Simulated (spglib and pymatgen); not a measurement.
DyCo₃B₂: hexagonal, a = 5.0229 Å, b = 5.0229 Å, c = 2.9285 Å, α = 90.00°, β = 90.00°, γ = 120.00°.

Question: Compute d for (2 1 -1) and (2 -1 -1) and their interplanar angle.

Answer: d(2 1 -1) = 1.434 Å, d(2 -1 -1) = 1.906 Å, angle between normals 41.2°; both lie in the zone [-1 0 -2].

Question: Compute d for (221) and (122) and their interplanar angle.

Answer: d(221) = 1.154 Å, d(122) = 1.093 Å, angle between normals 26.6°; both lie in the zone [2 -3 2].

Question: Give the spacings of the planes (302) and (211) and the angle between them.

Answer: d(302) = 1.030 Å, d(211) = 1.434 Å, angle between normals 21.6°; both lie in the zone [-2 1 3].

Structure: Materials Project mp-20193, relaxed with DFT. Analysis: spglib and pymatgen, 0.01 Å.
